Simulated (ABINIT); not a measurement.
# Quasiparticle gap of SiO2 (Ama2) in ABINIT, part 2 of 3

Wanted: ground state, empty states, screening and self-energy for SiO2 (Ama2).

ABINIT 10.8.3; LDA and many-body steps on it, plane waves. Known limits of the many-body steps: not at the basis limit; coarse k mesh.

So far. Step 2 (Ground state): The gap is direct, at Γ.

### 3. Bands along the symmetry lines

Level of this step: DFT, LDA, plane waves, norm-conserving pseudopotentials (ABINIT).

Levels along a band path, at the cheap level, show where the edges lie and whether the meshes to come will hold them.

Contents of run.abi:

```
acell 3*1.0 Angstrom
rprim 
  8.277060030000 0.000000000000 0.000000000000
  0.000000000000 4.404337970000 2.481015402100
  0.000000000000 -4.404337970000 2.481015402100
ntypat 2
znucl 14 8
natom 12
typat 1 1 1 1 2 2 2 2 2 2 2 2
xred 
  0.937329060000 0.668673480000 0.340236570000
  0.437329060000 0.340236570000 0.668673480000
  0.562670940000 0.668673480000 0.340236570000
  0.062670940000 0.340236570000 0.668673480000
  0.000000000000 0.603416780000 0.603416780000
  0.543319730000 0.031927880000 0.465325530000
  0.250000000000 0.261231990000 0.573612520000
  0.456680270000 0.465325530000 0.031927880000
  0.750000000000 0.573612520000 0.261231990000
  0.043319730000 0.465325530000 0.031927880000
  0.500000000000 0.603416780000 0.603416780000
  0.956680270000 0.031927880000 0.465325530000
pp_dirpath "pseudos"
pseudos "Si.upf, O.upf"
ecut 36
iscf -2
irdden 1
kptopt 0
nkpt 48
kpt 
  0.00000000 0.00000000 0.00000000
  0.00000000 -0.12500000 0.12500000
  0.00000000 -0.25000000 0.25000000
  0.00000000 -0.37500000 0.37500000
  0.00000000 -0.50000000 0.50000000
  0.00000000 -0.54266749 0.45733251
  0.00000000 -0.58533498 0.41466502
  0.00000000 -0.62800247 0.37199753
  0.00000000 -0.67066996 0.32933004
  0.00000000 -0.32933004 -0.32933004
  0.00000000 -0.24699753 -0.24699753
  0.00000000 -0.16466502 -0.16466502
  0.00000000 -0.08233251 -0.08233251
  0.00000000 0.00000000 0.00000000
  0.12500000 0.00000000 0.00000000
  0.25000000 0.00000000 0.00000000
  0.37500000 0.00000000 0.00000000
  0.50000000 0.00000000 0.00000000
  0.50000000 -0.08233251 -0.08233251
  0.50000000 -0.16466502 -0.16466502
  0.50000000 -0.24699753 -0.24699753
  0.50000000 -0.32933004 -0.32933004
  0.50000000 -0.67066996 0.32933004
  0.50000000 -0.62800247 0.37199753
  0.50000000 -0.58533498 0.41466502
  0.50000000 -0.54266749 0.45733251
  0.50000000 -0.50000000 0.50000000
  0.37500000 -0.50000000 0.50000000
  0.25000000 -0.50000000 0.50000000
  0.12500000 -0.50000000 0.50000000
  0.00000000 -0.50000000 0.50000000
  0.00000000 0.00000000 0.00000000
  0.00000000 -0.12500000 0.00000000
  0.00000000 -0.25000000 0.00000000
  0.00000000 -0.37500000 0.00000000
  0.00000000 -0.50000000 0.00000000
  0.12500000 -0.50000000 0.00000000
  0.25000000 -0.50000000 0.00000000
  0.37500000 -0.50000000 0.00000000
  0.50000000 -0.50000000 0.00000000
  0.50000000 -0.37500000 0.00000000
  0.50000000 -0.25000000 0.00000000
  0.50000000 -0.12500000 0.00000000
  0.50000000 0.00000000 0.00000000
  0.50000000 -0.12500000 0.12500000
  0.50000000 -0.25000000 0.25000000
  0.50000000 -0.37500000 0.37500000
  0.50000000 -0.50000000 0.50000000
istwfk *1
nband 47
nbdbuf 10
tolwfr 1e-07
nstep 50
prtwf 0
prtvol 0
indata_prefix "in"
outdata_prefix "out"
tmpdata_prefix "tmp"
```

On the command line:

```
$ OMP_NUM_THREADS=1 mpirun -n 8 abinit run.abi > log
```

Numbers of over 12 decimals in the logs are rounded to 6 here.

Output:

```text
.Version 10.8.3 of ABINIT. v10.8.2 released Aug 2026.

 Symmetries : space group Am a 2 (# 40); Bravais oC (1-face-center ortho.)
[... echo of the input left out ...]
== DATASET  1 ==================================================================
-   mpi_nproc: 8, omp_nthreads: 1 (-1 if OMP is not activated)

--- !DatasetInfo
iteration_state: {dtset: 1, }
dimensions: {natom: 12, nkpt: 48, mband: 47, nsppol: 1, nspinor: 1, nspden: 1, mpw: 12656, }
cutoff_energies: {ecut:  36.0, pawecutdg:  -1.0, }
electrons: {nelect:   6.40000000E+01, charge:   0.00000000E+00, occopt:   1.00000000E+00, tsmear:   1.00000000E-02, }

 Real(R)+Recip(G) space primitive vectors, cartesian coordinates (Bohr,Bohr^-1):
 R(1)= 15.6413766  0.0000000  0.0000000  G(1)=  0.0639330  0.0000000  0.0000000
 R(2)=  0.0000000  8.3229925  4.6884396  G(2)=  0.0000000  0.0600745  0.1066453
 R(3)=  0.0000000 -8.3229925  4.6884396  G(3)=  0.0000000 -0.0600745  0.1066453
 Unit cell volume ucvol=  1.2207108E+03 bohr^3
 Angles (23,13,12)=  1.21213854E+02  9.00000000E+01  9.00000000E+01 degrees

 getcut: wavevector=  0.0000  0.0000  0.0000  ngfft=  90  54  54
         ecut(hartree)=     36.000   => boxcut(ratio)=   2.09292

--- Pseudopotential description ------------------------------------------------
- Si Generated using ONCVPSP code by D. R. Hamann
- 14.00000   4.00000  180309                  znucl, zion, pspdat
12 -1012 2 -1 1510                            pspcod,pspxc,lmax,lloc,mmax
     nproj     2     2     2
  pspatm : epsatm=    6.67003958
         --- l  ekb(1:nproj) -->
             0    5.565958    0.856966
             1    2.726111    0.629828
             2   -2.124804   -0.444604
 pspatm: atomic psp has been read  and splines computed

- O Generated using ONCVPSP code by D. R. Hamann
-  8.00000   6.00000  201201                  znucl, zion, pspdat
12 -1012 2 -1 926                             pspcod,pspxc,lmax,lloc,mmax
     nproj     2     2     1
  pspatm : epsatm=    6.27558587
         --- l  ekb(1:nproj) -->
[...]
2   -1.033686
 pspatm: atomic psp has been read  and splines computed

--------------------------------------------------------------------------------

================================================================================
 prteigrs : about to open file out_EIG
 Non-SCF case, kpt    1 (  0.00000  0.00000  0.00000), residuals and eigenvalues=
  5.83E-08  5.15E-08  2.90E-08  1.75E-08  1.70E-08  2.12E-08  1.91E-08  2.23E-08
  2.52E-08  6.24E-08  4.32E-08  2.98E-08  6.82E-08  7.76E-08  4.28E-08  6.73E-08
  6.50E-08  2.51E-08  4.90E-08  9.78E-08  3.19E-08  8.00E-08  7.29E-08  7.10E-08
[...]
2.75E-06  5.17E-07  1.75E-05  8.90E-05  2.67E-04  3.67E-04  2.26E-04
 -7.4373E-01 -7.2725E-01 -6.8970E-01 -6.6504E-01 -6.6498E-01 -6.6355E-01
 -6.6314E-01 -6.6313E-01 -3.9149E-01 -3.5284E-01 -2.7356E-01 -2.5659E-01
[...]
--- !ResultsGS
iteration_state: {dtset: 1, }
comment   : Summary of ground state results
lattice_vectors:
- [ 15.6413766,   0.0000000,   0.0000000, ]
- [  0.0000000,   8.3229925,   4.6884396, ]
- [  0.0000000,  -8.3229925,   4.6884396, ]
lattice_lengths: [  15.64138,    9.55268,    9.55268, ]
lattice_angles: [121.214,  90.000,  90.000, ] # degrees, (23, 13, 12)
lattice_volume:   1.2207108E+03
convergence: {deltae:  0.000E+00, res2:  0.000E+00, residm:  9.977E-08, diffor:  0.000E+00, }
etotal    :  -1.49741142E+02
entropy   :   0.00000000E+00
fermie    :  -4.52957430E-02
cartesian_stress_tensor: null
pressure_GPa: null
xred      :
- [  9.3733E-01,   6.6867E-01,   3.4024E-01, Si]
- [  4.3733E-01,   3.4024E-01,   6.6867E-01, Si]
- [  5.6267E-01,   6.6867E-01,   3.4024E-01, Si]
- [  6.2671E-02,   3.4024E-01,   6.6867E-01, Si]
- [  0.0000E+00,   6.0342E-01,   6.0342E-01,  O]
- [  5.4332E-01,   3.1928E-02,   4.6533E-01,  O]
- [  2.5000E-01,   2.6123E-01,   5.7361E-01,  O]
[...]
- [  5.0000E-01,   6.0342E-01,   6.0342E-01,  O]
- [  9.5668E-01,   3.1928E-02,   4.6533E-01,  O]
cartesian_forces: null
force_length_stats: {min: null, max: null, mean: null, }

 Integrated electronic density in atomic spheres:
 ------------------------------------------------
 Atom  Sphere_radius  Integrated_density
[...]
================================================================================

 ----iterations are completed or convergence reached----

 Mean square residual over all n,k,spin=   50.966E-09; max=  99.774E-09
 reduced coordinates (array xred) for   12 atoms
[...]
0.500000000000      0.603416780000      0.603416780000
       0.956680270000      0.031927880000      0.465325530000

 cartesian coordinates (angstrom) at end:
    1      7.758329     1.446547     2.503121
    2      3.619799    -1.446547     2.503121
    3      4.657261     1.446547     2.503121
[...]
11      4.138530     0.000000     2.994173
   12      7.918500    -1.908830     1.233693
 length scales=  1.889726125908  1.889726125908  1.889726125908 bohr
              =  1.000000000000  1.000000000000  1.000000000000 angstroms
 prteigrs : about to open file out_EIG
 Eigenvalues (hartree) for nkpt=  48  k points:
 kpt#   1, nband= 47, wtk=  1.00000, kpt=  0.0000  0.0000  0.0000 (reduced coord)
[...]
kpt#   2, nband= 47, wtk=  1.00000, kpt=  0.0000 -0.1250  0.1250 (reduced coord)
[...]
kpt#   3, nband= 47, wtk=  1.00000, kpt=  0.0000 -0.2500  0.2500 (reduced coord)
[...]
kpt#  47, nband= 47, wtk=  1.00000, kpt=  0.5000 -0.3750  0.3750 (reduced coord)
[...]
0.34398    0.34399    0.36814    0.36816    0.39511    0.39605    0.41676
 kpt#  48, nband= 47, wtk=  1.00000, kpt=  0.5000 -0.5000  0.5000 (reduced coord)
[...]
-0.10836   -0.10836   -0.08396   -0.08396   -0.06557   -0.06557   -0.05589   -0.05589
   0.25840    0.25840    0.26962    0.26962    0.30325    0.30325    0.33104    0.33104
   0.34467    0.34468    0.37341    0.37378    0.39328    0.39362    0.41914

== END DATASET(S) ==============================================================
================================================================================

 -outvars: echo values of variables after computation  --------
            nband          47
             nkpt          48
          spgroup          40
 [... the other variables as echoed above ...]

 Calculation completed.
```

Elapsed: 82 s, on 8 MPI ranks of Arm Neoverse V2, shared host; peak memory 1.1 GiB.

Numbers from this step:

```yaml
gap: 5.628 eV
k_of_the_valence_top: 0, 0, 0
k_of_the_conduction_bottom: 0, 0, 0
least_direct_gap: 5.628 eV
```

The gap is 5.628 eV, as in the run before at this level.

The electronic bands at the labelled points (eV, zero at the top of the highest filled band):

| point | band 29 | band 30 | band 31 | band 32 | band 33 | band 34 | band 35 | band 36 |
| --- | --- | --- | --- | --- | --- | --- | --- | --- |
| Γ | -0.70 | -0.32 | -0.11 | 0.00 | 5.63 | 7.98 | 8.47 | 8.84 |
| halfway | -0.81 | -0.36 | -0.30 | -0.05 | 6.40 | 8.52 | 8.64 | 9.03 |
| Y | -0.76 | -0.68 | -0.39 | -0.08 | 7.91 | 8.24 | 8.89 | 9.18 |
| halfway | -0.73 | -0.59 | -0.50 | -0.13 | 8.14 | 8.37 | 8.92 | 9.28 |
| F0 | -0.71 | -0.65 | -0.64 | -0.19 | 8.48 | 8.70 | 8.85 | 9.09 |
| jump to Δ0 | -0.71 | -0.65 | -0.64 | -0.19 | 8.48 | 8.70 | 8.85 | 9.09 |
| halfway | -0.65 | -0.42 | -0.39 | -0.08 | 6.64 | 8.68 | 8.78 | 8.96 |
| Γ | -0.70 | -0.32 | -0.11 | 0.00 | 5.63 | 7.98 | 8.47 | 8.84 |
| halfway | -0.60 | -0.34 | -0.11 | -0.04 | 5.86 | 7.29 | 8.86 | 8.91 |
| Z | -0.43 | -0.43 | -0.10 | -0.10 | 6.48 | 6.48 | 8.96 | 8.96 |
| halfway | -0.46 | -0.46 | -0.27 | -0.27 | 7.31 | 7.31 | 9.16 | 9.16 |
| B0 | -0.54 | -0.54 | -0.44 | -0.44 | 8.66 | 8.66 | 8.86 | 8.86 |
| jump to G0 | -0.54 | -0.54 | -0.44 | -0.44 | 8.66 | 8.66 | 8.86 | 8.86 |
| halfway | -0.53 | -0.53 | -0.36 | -0.36 | 8.42 | 8.42 | 8.69 | 8.69 |
| T | -0.55 | -0.55 | -0.29 | -0.29 | 8.26 | 8.26 | 8.57 | 8.57 |
| halfway | -0.66 | -0.60 | -0.37 | -0.14 | 8.01 | 8.29 | 8.75 | 8.81 |
| Y | -0.76 | -0.68 | -0.39 | -0.08 | 7.91 | 8.24 | 8.89 | 9.18 |
| jump to Γ | -0.70 | -0.32 | -0.11 | 0.00 | 5.63 | 7.98 | 8.47 | 8.84 |
| halfway | -0.69 | -0.36 | -0.28 | -0.08 | 6.42 | 8.59 | 8.69 | 8.99 |
| S | -0.79 | -0.61 | -0.45 | -0.14 | 7.87 | 8.28 | 9.05 | 9.29 |
| halfway | -0.74 | -0.57 | -0.43 | -0.20 | 7.98 | 8.37 | 8.75 | 9.05 |
| R | -0.62 | -0.52 | -0.36 | -0.32 | 8.18 | 8.43 | 8.53 | 8.79 |
| halfway | -0.50 | -0.40 | -0.25 | -0.21 | 7.12 | 7.15 | 9.10 | 9.20 |
| Z | -0.43 | -0.43 | -0.10 | -0.10 | 6.48 | 6.48 | 8.96 | 8.96 |
| halfway | -0.54 | -0.54 | -0.20 | -0.20 | 7.12 | 7.12 | 9.05 | 9.05 |
| T | -0.55 | -0.55 | -0.29 | -0.29 | 8.26 | 8.26 | 8.57 | 8.57 |

### 4. Empty states on the mesh, 1×2×2 mesh, 588 bands

The sums over transitions need many empty states on a uniform mesh; this step solves for them.

Contents of run.abi:

```
acell 3*1.0 Angstrom
rprim 
  8.277060030000 0.000000000000 0.000000000000
  0.000000000000 4.404337970000 2.481015402100
  0.000000000000 -4.404337970000 2.481015402100
ntypat 2
znucl 14 8
natom 12
typat 1 1 1 1 2 2 2 2 2 2 2 2
xred 
  0.937329060000 0.668673480000 0.340236570000
  0.437329060000 0.340236570000 0.668673480000
  0.562670940000 0.668673480000 0.340236570000
  0.062670940000 0.340236570000 0.668673480000
  0.000000000000 0.603416780000 0.603416780000
  0.543319730000 0.031927880000 0.465325530000
  0.250000000000 0.261231990000 0.573612520000
  0.456680270000 0.465325530000 0.031927880000
  0.750000000000 0.573612520000 0.261231990000
  0.043319730000 0.465325530000 0.031927880000
  0.500000000000 0.603416780000 0.603416780000
  0.956680270000 0.031927880000 0.465325530000
pp_dirpath "pseudos"
pseudos "Si.upf, O.upf"
ecut 36
ngkpt 1 2 2
nshiftk 1
shiftk 0 0 0
kptopt 1
chksymbreak 0
iscf -2
irdden 1
istwfk *1
nband 588
nbdbuf 52
tolwfr 1e-09
nstep 60
prtvol 0
indata_prefix "in"
outdata_prefix "out"
tmpdata_prefix "tmp"
```

On the command line:

```
$ OMP_NUM_THREADS=2 mpirun -n 3 abinit run.abi > log
```

Output:

```text
.Version 10.8.3 of ABINIT. v10.8.2 released Aug 2026.

 Symmetries : space group Am a 2 (# 40); Bravais oC (1-face-center ortho.)
[... echo of the input left out ...]
== DATASET  1 ==================================================================
-   mpi_nproc: 3, omp_nthreads: 2 (-1 if OMP is not activated)

--- !DatasetInfo
iteration_state: {dtset: 1, }
dimensions: {natom: 12, nkpt: 3, mband: 588, nsppol: 1, nspinor: 1, nspden: 1, mpw: 12602, }
cutoff_energies: {ecut:  36.0, pawecutdg:  -1.0, }
electrons: {nelect:   6.40000000E+01, charge:   0.00000000E+00, occopt:   1.00000000E+00, tsmear:   1.00000000E-02, }

 Real(R)+Recip(G) space primitive vectors, cartesian coordinates (Bohr,Bohr^-1):
 R(1)= 15.6413766  0.0000000  0.0000000  G(1)=  0.0639330  0.0000000  0.0000000
 R(2)=  0.0000000  8.3229925  4.6884396  G(2)=  0.0000000  0.0600745  0.1066453
 R(3)=  0.0000000 -8.3229925  4.6884396  G(3)=  0.0000000 -0.0600745  0.1066453
 Unit cell volume ucvol=  1.2207108E+03 bohr^3
 Angles (23,13,12)=  1.21213854E+02  9.00000000E+01  9.00000000E+01 degrees

 getcut: wavevector=  0.0000  0.0000  0.0000  ngfft=  90  54  54
         ecut(hartree)=     36.000   => boxcut(ratio)=   2.09292

--- Pseudopotential description ------------------------------------------------
- Si Generated using ONCVPSP code by D. R. Hamann
- 14.00000   4.00000  180309                  znucl, zion, pspdat
12 -1012 2 -1 1510                            pspcod,pspxc,lmax,lloc,mmax
     nproj     2     2     2
  pspatm : epsatm=    6.67003958
         --- l  ekb(1:nproj) -->
             0    5.565958    0.856966
             1    2.726111    0.629828
             2   -2.124804   -0.444604
 pspatm: atomic psp has been read  and splines computed

- O Generated using ONCVPSP code by D. R. Hamann
-  8.00000   6.00000  201201                  znucl, zion, pspdat
12 -1012 2 -1 926                             pspcod,pspxc,lmax,lloc,mmax
     nproj     2     2     1
  pspatm : epsatm=    6.27558587
         --- l  ekb(1:nproj) -->
[...]
2   -1.033686
 pspatm: atomic psp has been read  and splines computed

--------------------------------------------------------------------------------

================================================================================
 prteigrs : about to open file out_EIG
 Non-SCF case, kpt    1 (  0.00000  0.00000  0.00000), residuals and eigenvalues=
  6.53E-11  9.58E-11  8.93E-11  9.68E-11  7.99E-11  1.03E-10  1.11E-10  1.12E-10
  1.52E-10  2.19E-10  2.26E-10  2.47E-10  3.26E-10  2.29E-10  2.73E-10  2.51E-10
  2.05E-10  2.20E-10  3.42E-10  3.69E-10  2.94E-10  2.08E-10  3.01E-10  3.15E-10
[...]
1.15E-03  1.72E-03  1.65E-03  2.29E-03
 -7.4373E-01 -7.2725E-01 -6.8970E-01 -6.6504E-01 -6.6498E-01 -6.6355E-01
 -6.6314E-01 -6.6313E-01 -3.9149E-01 -3.5284E-01 -2.7356E-01 -2.5659E-01
 -2.5246E-01 -2.4905E-01 -2.4264E-01 -2.3765E-01 -1.5533E-01 -1.4724E-01
[...]
4.2253E+00  4.2259E+00  4.2429E+00  4.2478E+00  4.2497E+00  4.2553E+00
  4.2578E+00  4.2643E+00  4.2680E+00  4.2707E+00  4.2827E+00  4.2920E+00
 prteigrs : prtvol=0 or 1, do not print more k-points.

--- !ResultsGS
iteration_state: {dtset: 1, }
comment   : Summary of ground state results
lattice_vectors:
- [ 15.6413766,   0.0000000,   0.0000000, ]
- [  0.0000000,   8.3229925,   4.6884396, ]
- [  0.0000000,  -8.3229925,   4.6884396, ]
lattice_lengths: [  15.64138,    9.55268,    9.55268, ]
lattice_angles: [121.214,  90.000,  90.000, ] # degrees, (23, 13, 12)
lattice_volume:   1.2207108E+03
convergence: {deltae:  0.000E+00, res2:  0.000E+00, residm:  9.920E-10, diffor:  0.000E+00, }
etotal    :  -1.49741142E+02
entropy   :   0.00000000E+00
fermie    :  -4.52957430E-02
cartesian_stress_tensor: null
pressure_GPa: null
xred      :
- [  9.3733E-01,   6.6867E-01,   3.4024E-01, Si]
- [  4.3733E-01,   3.4024E-01,   6.6867E-01, Si]
- [  5.6267E-01,   6.6867E-01,   3.4024E-01, Si]
- [  6.2671E-02,   3.4024E-01,   6.6867E-01, Si]
- [  0.0000E+00,   6.0342E-01,   6.0342E-01,  O]
- [  5.4332E-01,   3.1928E-02,   4.6533E-01,  O]
- [  2.5000E-01,   2.6123E-01,   5.7361E-01,  O]
[...]
- [  5.0000E-01,   6.0342E-01,   6.0342E-01,  O]
- [  9.5668E-01,   3.1928E-02,   4.6533E-01,  O]
cartesian_forces: null
force_length_stats: {min: null, max: null, mean: null, }

 Integrated electronic density in atomic spheres:
 ------------------------------------------------
 Atom  Sphere_radius  Integrated_density
[...]
================================================================================

 ----iterations are completed or convergence reached----

 Mean square residual over all n,k,spin=   28.270E-11; max=  99.196E-11
 reduced coordinates (array xred) for   12 atoms
[...]
0.500000000000      0.603416780000      0.603416780000
       0.956680270000      0.031927880000      0.465325530000

 cartesian coordinates (angstrom) at end:
    1      7.758329     1.446547     2.503121
    2      3.619799    -1.446547     2.503121
[...]
12      7.918500    -1.908830     1.233693
 length scales=  1.889726125908  1.889726125908  1.889726125908 bohr
              =  1.000000000000  1.000000000000  1.000000000000 angstroms
 prteigrs : about to open file out_EIG
 Eigenvalues (hartree) for nkpt=   3  k points:
 kpt#   1, nband=588, wtk=  0.25000, kpt=  0.0000  0.0000  0.0000 (reduced coord)
[...]
4.17427    4.17703    4.17997    4.18689    4.19030    4.20035    4.20120    4.21780
   4.22530    4.22589    4.24286    4.24781    4.24973    4.25534    4.25781    4.26426
   4.26798    4.27071    4.28265    4.29199
 prteigrs : prtvol=0 or 1, do not print more k-points.

== END DATASET(S) ==============================================================
================================================================================

 -outvars: echo values of variables after computation  --------
            nband         588
             nkpt           3
          spgroup          40
 [... the other variables as echoed above ...]

 Calculation completed.
```

Wall time 6.6 min (3 MPI ranks); peak memory 0.85 GiB.

Numbers from this step:

* gap: 5.628 eV
* k of the valence top: 0, 0, 0
* k of the conduction bottom: 0, 0, 0
* least direct gap: 5.628 eV
* k points computed: 3
* lowest point of the top converged band, above the valence top: 109.4260 eV

On this mesh the gap is 5.628 eV.

[end of part 2 of 3]

[Paths, hosts, dates, memory and timing lines, banners, echoed tables and standing remarks are left out of the program output.]

[Logs are printed without paths, hosts, clocks, repeated set-up lines and the standing remarks that a program may print on its own settings, such as how far it seeks lower states.]

[Runs of the session that timed out or met a known fault of the program may be left out.]

[Hosts, paths, dates, database ids (printed as entryN), source tags and the programs' standing remarks are cut or masked in the printed files.]

[G0W0 gaps are taken among the corrected bands and points alone; a level outside them can change the order at an edge.]

[Where the unnamed code stands beside ABINIT at settings called matched, ABINIT's density can come from a denser mesh and the files from another edition; pairs whose starting gaps differed by over 0.03 eV were left out, so agreement reads better than it is.]
